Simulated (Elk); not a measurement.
# Double counting and the size of U in LaCr

One order of LaCr is run under several DFT+U schemes. What changes?

Program: Elk 11.2.3 (patched build). Level of theory: LDA (Perdew-Wang); all-electron APW+lo, Dirac cores, scalar-relativistic bands. Results are calculated unless marked as measured.

### Step 1. Set-up

It takes space group Pm-3m (No. 221, cubic). The conventional cell has a = 3.545 Å, b = 3.545 Å, c = 3.545 Å, α = 90.00°, β = 90.00°, γ = 90.00°. La has 8 Cr at 3.07 Å nearest. Nearest to Cr lie 8 La at 3.07 Å. invented: ScCo (Pm-3m) with La for Sc, Cr for Co. Farther neighbours are not listed.

The cell is a made-up one and need not be a known phase.

### Step 2. No U

The run without a Hubbard term is the reference.

Moments are seeded by fields in the spheres (the last three columns under atoms), set against the wanted direction and reduced each loop.

The input, elk.in:

```
tasks
  0
  15

xctype
  3

rgkmax
  7.0

nempty
  12

swidth
  0.003

reducebf
  0.5

epsengy
  1e-05

maxscl
  100

lmaxi
  3

spinpol
  .true.

sppath
  './'

avec
  6.69999751869 0.00000000000 0.00000000000
  0.00000000000 6.69999751869 0.00000000000
  0.00000000000 0.00000000000 13.39999503739

atoms
  2
  'La.in'
  2
  0.5000000000 0.5000000000 0.2500000000   0.000000 0.000000 0.000000
  0.5000000000 0.5000000000 0.7500000000   0.000000 0.000000 0.000000
  'Cr.in'
  2
  0.0000000000 0.0000000000 0.0000000000   0.000000 0.000000 -0.125000
  0.0000000000 0.0000000000 0.5000000000   0.000000 0.000000 0.125000

ngridk
  6 6 3
```

Started as:

```
$ OMP_NUM_THREADS=4 elk
```

Numbers of over 12 decimals in the logs are rounded to 6 here.

Output:

```text
Warning(gndstate): core states of species 1 leak from the muffin-tin :   0.2229053539E-03

--- INFO.OUT ---
┌─────────────────────────┐
│ Elk code version 11.2.3 │
└─────────────────────────┘

All units are atomic (Hartree, Bohr, etc.)

┌─────────────────────────────────────────────────┐
│ Ground-state run starting from atomic densities │
└─────────────────────────────────────────────────┘

Lattice vectors :
   6.699997519       0.000000000       0.000000000
   0.000000000       6.699997519       0.000000000
   0.000000000       0.000000000       13.39999504

Species : 1 (La)
 parameters loaded from : La.in
 name : lanthanum
 nuclear charge    :   -57.00000000
 electronic charge :    57.00000000
 atomic mass :    253209.2366
 muffin-tin radius :    2.800000000
 number of radial points in muffin-tin :    697
 inner part over the whole radius :   0.9810298256E-02
 number on inner part of muffin-tin    :    498
 approximate nuclear radius :   0.9226798129E-04
 number of mesh points to nuclear radius :    253
 atomic positions (lattice), magnetic fields (Cartesian) :
  1 :   0.00000000  0.00000000  0.00000000    0.00000000  0.00000000  0.00000000
  2 :   0.00000000  0.00000000  0.50000000    0.00000000  0.00000000  0.00000000

Species : 2 (Cr)
 parameters loaded from : Cr.in
 name : chromium
 nuclear charge    :   -24.00000000
 electronic charge :    24.00000000
 atomic mass :    94783.09202
 muffin-tin radius :    2.400000000
 number of radial points in muffin-tin :    497
 inner part over the whole radius :   0.9857795597E-02
 number on inner part of muffin-tin    :    350
 approximate nuclear radius :   0.6987106690E-04
 number of mesh points to nuclear radius :    165
 atomic positions (lattice), magnetic fields (Cartesian) :
  1 :   0.50000000  0.50000000 -0.25000000    0.00000000  0.00000000 -0.12500000
  2 :   0.50000000  0.50000000  0.25000000    0.00000000  0.00000000  0.12500000

Total number of atoms per unit cell :    4
Total muffin-tin volume :    299.7163167
 ratio of muffin-tin to unit cell volume :   0.4982605070

Spin treatment :
 spin-polarised
 global magnetic field (Cartesian) :    0.000000000       0.000000000       0.000000000
 collinear magnetisation in z-direction

Number of Bravais lattice symmetries :   16
Number of crystal symmetries         :   32
Crystal has inversion symmetry
Real symmetric eigensolver will be used

k-point grid :      6     6     3
k-point offset :    0.000000000       0.000000000       0.000000000
k-point set is reduced with full crystal symmetry group
Total number of k-points :       20

Muffin-tin radius times maximum |G+k| :    7.000000000
 using average radius
Maximum |G+k| for APW functions       :    2.692307692
Maximum (1/2)|G+k|²                   :    3.624260355
Maximum |G| for potential and density :    12.00000000
Constant for pseudocharge density :    8
 order of it for each species :   15  15
 order of it for pair densities of each species (exact exchange by exxq0 0: 15) :   11   8
Radial integration step length :    1

G-vector grid sizes :     27    27    54
Number of G-vectors :    17511

Maximum angular momentum used for
 APW functions            :    8
 outer part of muffin-tin :    6
 inner part of muffin-tin :    3

Number of empty states         :     48
Total number of valence states :    148
Total number of core states    :    112

Third-order local-orbitals added for an l without core states : T
Total number of local-orbitals :     72

Exchange-correlation functional :      3     0     0
 Perdew-Wang/Ceperley-Alder, Phys. Rev. B 45, 13244 (1992)
 gradient requirement :    0
 local density approximation (LDA)

Smearing type :    3
 Fermi-Dirac
Smearing width :   0.3000000000E-02
Effective electronic temperature (K) :    947.3250744

Mixing type :    3
 Broyden mixing, J. Phys. A: Math. Gen. 17, L317 (1984)

Kohn-Sham potential initialised from atomic data

┌──────────────────────────────┐
│ Self-consistent loop started │
└──────────────────────────────┘

┌─────────────────┐
│ Loop number : 1 │
└─────────────────┘

Energies :
 Fermi                       :     0.248986
 sum of occupied eigenvalues :     -11704.540402869
 electron kinetic            :      20271.313470751
 core electron kinetic       :      19977.073809086
 Coulomb                     :     -38863.852309236
 Coulomb potential           :     -31329.611813787
 nuclear-nuclear             :     -1947.2782840020
 electron-nuclear            :     -42547.612489602
 Hartree                     :      5631.0384643679
 Madelung                    :     -23199.046402342
 xc potential                :     -646.13188846251
 xc effective B-field        :    -0.73896775749015E-01
 external B-field            :      0.000000
 exchange                    :     -471.91984780228
 correlation                 :     -14.994563913817
 electron entropic           :    -0.50454674921030E-02
 total energy                :     -19079.458295669
 (external B-field energy excluded from total)

Density of states at Fermi energy :    172.5273740
 (states/Hartree/unit cell)

Estimated indirect band gap :   0.8191990135E-03
 from k-point 3 to k-point 13
Estimated direct band gap   :   0.4039664387E-02
 at k-point 1

Charges :
 core                        :    112.0000000
 valence                     :    50.00000000
 interstitial                :    8.594621134
 muffin-tins (core leakage)
  species : 1 (La)
   atom 1                    :    55.78862111     (  0.2333998752E-03)
   atom 2                    :    55.78862111     (  0.2333998752E-03)
  species : 2 (Cr)
   atom 1                    :    20.91406832     ( -0.3576938985E-05)
   atom 2                    :    20.91406832     ( -0.3576938985E-05)
 total in muffin-tins        :    153.4053789
 total calculated charge     :    161.9996501
 total charge                :    162.0000000
 error                       :   0.3498943070E-03

Moments :
 interstitial                :  -0.1056438882E-15
 muffin-tins
  species : 1 (La)
   atom 1                    :    0.000000000
   atom 2                    :    0.000000000
  species : 2 (Cr)
   atom 1                    :    1.392269487
   atom 2                    :   -1.392269487
 total in muffin-tins        :    0.000000000
 total moment                :  -0.1056438882E-15

[... earlier loops left out ...]

┌──────────────────┐
│ Loop number : 22 │
└──────────────────┘

Energies :
 Fermi                       :     0.340085
 sum of occupied eigenvalues :     -11691.108537973
 electron kinetic            :      20289.912097362
 core electron kinetic       :      19978.318450200
 Coulomb                     :     -38881.021635925
 Coulomb potential           :     -31332.564089726
 nuclear-nuclear             :     -1947.2782840020
 electron-nuclear            :     -42579.684434770
 Hartree                     :      5645.9410828466
 Madelung                    :     -23214.739591062
 xc potential                :     -648.15545532611
 xc effective B-field        :    -0.301090
 external B-field            :      0.000000
 exchange                    :     -473.99309563015
 correlation                 :     -15.042775357825
 electron entropic           :    -0.47352659617619E-02
 total energy                :     -19080.150144817
 (external B-field energy excluded from total)

Density of states at Fermi energy :    157.5793242
 (states/Hartree/unit cell)

Estimated indirect band gap :   0.4371851360E-02
 from k-point 7 to k-point 13
Estimated direct band gap   :   0.7204395178E-02
 at k-point 14

Charges :
 core                        :    112.0000000
 valence                     :    50.00000000
 interstitial                :    6.980648581
 muffin-tins (core leakage)
  species : 1 (La)
   atom 1                    :    54.84378834     (  0.2229053539E-03)
   atom 2                    :    54.84378834     (  0.2229053539E-03)
  species : 2 (Cr)
   atom 1                    :    22.66588736     ( -0.3576939360E-05)
   atom 2                    :    22.66588736     ( -0.3576939360E-05)
 total in muffin-tins        :    155.0193514
 total calculated charge     :    161.9995281
 total charge                :    162.0000000
 error                       :   0.4718983741E-03

Moments :
 interstitial                :   0.1553086555E-15
 muffin-tins
  species : 1 (La)
   atom 1                    :    0.000000000
   atom 2                    :    0.000000000
  species : 2 (Cr)
   atom 1                    :    2.981371066
   atom 2                    :   -2.981371066
 total in muffin-tins        :    0.000000000
 total moment                :   0.1553086555E-15

┌──────────────────────────────┐
│ Self-consistent loop stopped │
└──────────────────────────────┘

Warning : core states of species 1 leak from the muffin-tin :   0.2229053539E-03

Wrote STATE.OUT
```

Elapsed: 65 s, on 4 threads of Arm Neoverse V1, shared host; peak memory 0.35 GiB.

Spin moment in the muffin-tin sphere by atom:

```tsv
atom	spin moment in the muffin-tin sphere (μB)
La1	0.00
La2	0.00
Cr3	2.98
Cr4	-2.98
```

Read from the output:

* density of states at the Fermi level: 5.791 states/eV/cell
* moment between the spheres: 0 μB
* magnetization: 0 μB
* final state: antiferromagnetic

After 22 cycles the largest moment stands at 2.98 μB.

### Step 3. U = 3.50 eV, J = 0.90 eV on Cr d (fully localised)

Fully localised double counting pushes orbitals towards full or empty, which suits localised shells.

Edit elk.in of step 2 so:

```diff
@@ -3,2 +3,4 @@
   15
+  33
+  73
 
@@ -52 +54,12 @@
   6 6 3
+
+dft+u
+  1 1
+  2 2 0.128623 0.033074
+
+plot3d
+  0 0 0
+  1 0 0
+  0 1 0
+  0 0 1
+  18 18 36
```

Started as:

```
$ OMP_NUM_THREADS=4 elk
```

Output:

```text
Warning(gndstate): core states of species 1 leak from the muffin-tin :   0.2232087424E-03
Warning(gndstate): forces or DFT+U at lmaxo under 8 : 6
  [figures from our tests cut]: type lmaxo 8 and lmaxapw 10

--- INFO.OUT ---
┌─────────────────────────┐
│ Elk code version 11.2.3 │
└─────────────────────────┘

All units are atomic (Hartree, Bohr, etc.)

┌─────────────────────────────────────────────────┐
│ Ground-state run starting from atomic densities │
└─────────────────────────────────────────────────┘

Lattice vectors :
   6.699997519       0.000000000       0.000000000
   0.000000000       6.699997519       0.000000000
   0.000000000       0.000000000       13.39999504

Species : 1 (La)
 muffin-tin radius :    2.800000000
 atomic positions (lattice), magnetic fields (Cartesian) :
  1 :   0.00000000  0.00000000  0.00000000    0.00000000  0.00000000  0.00000000
  2 :   0.00000000  0.00000000  0.50000000    0.00000000  0.00000000  0.00000000

Species : 2 (Cr)
 muffin-tin radius :    2.400000000
 atomic positions (lattice), magnetic fields (Cartesian) :
  1 :   0.50000000  0.50000000 -0.25000000    0.00000000  0.00000000 -0.12500000
  2 :   0.50000000  0.50000000  0.25000000    0.00000000  0.00000000  0.12500000

Total number of atoms per unit cell :    4
Total muffin-tin volume :    299.7163167
 ratio of muffin-tin to unit cell volume :   0.4982605070

Spin treatment :
 spin-polarised
 global magnetic field (Cartesian) :    0.000000000       0.000000000       0.000000000
 collinear magnetisation in z-direction

Number of Bravais lattice symmetries :   16
Number of crystal symmetries         :   32
Crystal has inversion symmetry
Real symmetric eigensolver will be used

k-point grid :      6     6     3
k-point offset :    0.000000000       0.000000000       0.000000000
k-point set is reduced with full crystal symmetry group
Total number of k-points :       20

Muffin-tin radius times maximum |G+k| :    7.000000000
 using average radius
Maximum |G+k| for APW functions       :    2.692307692
Maximum (1/2)|G+k|²                   :    3.624260355
Maximum |G| for potential and density :    12.00000000
Constant for pseudocharge density :    8
 order of it for each species :   15  15
 order of it for pair densities of each species (exact exchange by exxq0 0: 15) :   11   8
Radial integration step length :    1

G-vector grid sizes :     27    27    54
Number of G-vectors :    17511

Maximum angular momentum used for
 APW functions            :    8
 outer part of muffin-tin :    6

Number of empty states         :     48
Total number of valence states :    148
Total number of core states    :    112

Third-order local-orbitals added for an l without core states : T
Total number of local-orbitals :     72

Exchange-correlation functional :      3     0     0
 Perdew-Wang/Ceperley-Alder, Phys. Rev. B 45, 13244 (1992)
 gradient requirement :    0
 local density approximation (LDA)

DFT+U calculation
 fully localised limit (FLL)
 see Phys. Rev. B 52, R5467 (1995)
 species : 2 (Cr), l = 2, U =   0.12862300, J =   0.03307400

Smearing type :    3
 Fermi-Dirac
Smearing width :   0.3000000000E-02
Effective electronic temperature (K) :    947.3250744

Mixing type :    3
 Broyden mixing, J. Phys. A: Math. Gen. 17, L317 (1984)

Kohn-Sham potential initialised from atomic data

┌──────────────────────────────┐
│ Self-consistent loop started │
└──────────────────────────────┘

[... earlier loops left out ...]

┌──────────────────┐
│ Loop number : 25 │
└──────────────────┘

Energies :
 Fermi                       :     0.346909
 sum of occupied eigenvalues :     -11690.581696140
 electron kinetic            :      20290.123836035
 core electron kinetic       :      19978.286605716
 Coulomb                     :     -38881.283524090
 Coulomb potential           :     -31332.099883521
 nuclear-nuclear             :     -1947.2782840020
 electron-nuclear            :     -42580.685794296
 Hartree                     :      5646.6805542071
 Madelung                    :     -23215.233582330
 xc potential                :     -648.16882715652
 xc effective B-field        :    -0.436821
 external B-field            :      0.000000
 exchange                    :     -474.11550122247
 correlation                 :     -15.030220208663
 DFT+U                       :     0.281749
 electron entropic           :    -0.33582982275764E-02
 total energy                :     -19080.027018494
 (external B-field energy excluded from total)

Density of states at Fermi energy :    115.5137539
 (states/Hartree/unit cell)

Estimated indirect band gap :   0.1421429676E-02
 from k-point 3 to k-point 7
Estimated direct band gap   :   0.7442298881E-02
 at k-point 3

Charges :
 core                        :    112.0000000
 valence                     :    50.00000000
 interstitial                :    6.942298388
 muffin-tins (core leakage)
  species : 1 (La)
   atom 1                    :    54.84954449     (  0.2232087424E-03)
   atom 2                    :    54.84954449     (  0.2232087424E-03)
  species : 2 (Cr)
   atom 1                    :    22.67930631     ( -0.3576939553E-05)
   atom 2                    :    22.67930631     ( -0.3576939553E-05)
 total in muffin-tins        :    155.0577016
 total calculated charge     :    161.9995291
 total charge                :    162.0000000
 error                       :   0.4708943407E-03

Moments :
 interstitial                :   0.9108230557E-16
 muffin-tins
  species : 1 (La)
   atom 1                    :    0.000000000
   atom 2                    :    0.000000000
  species : 2 (Cr)
   atom 1                    :    3.598964420
   atom 2                    :   -3.598964420
 total in muffin-tins        :    0.000000000
 total moment                :   0.9108230557E-16

┌──────────────────────────────┐
│ Self-consistent loop stopped │
└──────────────────────────────┘

Warning : core states of species 1 leak from the muffin-tin :   0.2232087424E-03

Warning : forces or DFT+U at lmaxo under 8 : 6

Wrote STATE.OUT
```

Run time: 99 s. Hardware: 4 threads; peak memory 0.38 GiB.

Spin moment in the muffin-tin sphere by atom:

```tsv
atom	spin moment in the muffin-tin sphere (μB)
La1	0.00
La2	0.00
Cr3	3.60
Cr4	-3.60
```

Read from the output:

```yaml
density_of_states_at_the_fermi_level: 4.245 states/eV/cell
moment_between_the_spheres: 0 μB
magnetization: 0 μB
final_state: antiferromagnetic
```

The largest spin moment is +0.62 μB from that of the first run.

FDU.OUT:

```text

   2   2 : species, l
  0.1286230000     : F^(0)
  0.2849452308     : F^(2)
  0.1780907692     : F^(4)
  0.1286230000     : U
  0.3307400000E-01 : J
```

In eV, for the first corrected species: U = 3.50, J = 0.90.

### Step 4. U = 3.50 eV on Cr d (fully localised)

The same form with other values shows how far the result hangs on them.

Edit elk.in of step 3 so:

```diff
@@ -3,4 +3,2 @@
   15
-  33
-  73
 
@@ -57,9 +55,2 @@
   1 1
-  2 2 0.128623 0.033074
-
-plot3d
-  0 0 0
-  1 0 0
-  0 1 0
-  0 0 1
-  18 18 36
+  2 2 0.128623 0.000000
```

Started as:

```
$ OMP_NUM_THREADS=4 elk
```

Output:

```text
Warning(gndstate): core states of species 1 leak from the muffin-tin :   0.2232586618E-03
Warning(gndstate): forces or DFT+U at lmaxo under 8 : 6
  [figures from our tests cut]: type lmaxo 8 and lmaxapw 10

--- INFO.OUT ---
┌─────────────────────────┐
│ Elk code version 11.2.3 │
└─────────────────────────┘

All units are atomic (Hartree, Bohr, etc.)

┌─────────────────────────────────────────────────┐
│ Ground-state run starting from atomic densities │
└─────────────────────────────────────────────────┘

Lattice vectors :
[...]
Moments :
 interstitial                :  -0.1256695554E-15
 muffin-tins
  species : 1 (La)
   atom 1                    :    0.000000000
   atom 2                    :    0.000000000
  species : 2 (Cr)
   atom 1                    :   -3.739474066
   atom 2                    :    3.739474066
 total in muffin-tins        :    0.000000000
 total moment                :  -0.1256695554E-15

┌──────────────────────────────┐
│ Self-consistent loop stopped │
└──────────────────────────────┘

Warning : core states of species 1 leak from the muffin-tin :   0.2232586618E-03

Warning : forces or DFT+U at lmaxo under 8 : 6

Wrote STATE.OUT

[key lines of the parts left out:]
total energy                :     -19079.989657791
```

Wall time 2.6 min (4 threads); peak memory 0.36 GiB.

Numbers from this step:

| Item | Value |
| --- | --- |
| density of states at the Fermi level | 4.567 states/eV/cell |
| moment between the spheres | 0 μB |
| magnetization | 0 μB |
| final state | antiferromagnetic |
| largest moment | 3.739 μB |

The seeded moments ended reversed as a whole, which leaves the pattern as it was.

The largest spin moment is +0.76 μB from that of the first run.

### Step 5. U = 3.50 eV on Cr d (around mean field), Slater integrals from a Yukawa potential

The Slater integrals follow from a Yukawa potential fitted to the U, with around-mean-field double counting.

Edit elk.in of step 4 so:

```diff
@@ -54,3 +54,3 @@
 dft+u
-  1 1
-  2 2 0.128623 0.000000
+  2 5
+  2 2 0.128623
```

Started as:

```
$ OMP_NUM_THREADS=4 elk
```

Output:

```text
┌─────────────────────────┐
│ Elk code version 11.2.3 │
└─────────────────────────┘

All units are atomic (Hartree, Bohr, etc.)

┌─────────────────────────────────────────────────┐
│ Ground-state run starting from atomic densities │
└─────────────────────────────────────────────────┘

Lattice vectors :
   6.699997519       0.000000000       0.000000000
   0.000000000       6.699997519       0.000000000
   0.000000000       0.000000000       13.39999504

Species : 1 (La)
 muffin-tin radius :    2.800000000
[...]
Moments :
 interstitial                :   0.9376630573E-16
 muffin-tins
  species : 1 (La)
   atom 1                    :    0.000000000
   atom 2                    :    0.000000000
  species : 2 (Cr)
   atom 1                    :    1.314809246
   atom 2                    :   -1.314809246
 total in muffin-tins        :    0.000000000
 total moment                :   0.9376630573E-16

┌──────────────────────────────┐
│ Self-consistent loop stopped │
└──────────────────────────────┘

Warning : core states of species 1 leak from the muffin-tin :   0.2229842512E-03

Warning : forces or DFT+U at lmaxo under 8 : 6

Wrote STATE.OUT

[key lines of the parts left out:]
total energy                :     -19080.184838163
```

The job ended after 4.5 min (4 threads; peak memory 0.36 GiB).

Read from the output:

```
density of states at the Fermi level : 4.019 states/eV/cell
moment between the spheres           : 0 μB
magnetization                        : 0 μB
final state                          : antiferromagnetic
largest moment                       : 1.315 μB
```

The largest spin moment is -1.67 μB from that of the first run.

FDU.OUT:

```text

   2   2 : species, l
  0.1286229948     : F^(0)
  0.2455790983     : F^(2)
  0.1990302675     : F^(4)
  0.1286229948     : U
  0.3175781185E-01 : J
   2.070130026     : screening length λ
```

In eV, for the first corrected species: U = 3.50, J = 0.86.

(Continued in part 2 of 2.)

[Logs and program files are shortened in this print: banners, set-up blocks, solver, clock and traceback lines can be left out without a mark of their own.]

[Logs are printed without paths, hosts, clocks, repeated set-up lines and the standing remarks that a program may print on its own settings, such as how far it seeks lower states.]

[Hosts, paths, dates, database ids (printed as entryN), source tags and the programs' standing remarks are cut or masked in the printed files.]

[Where a cell is said to come from a database of computed structures, the database is the Materials Project.]
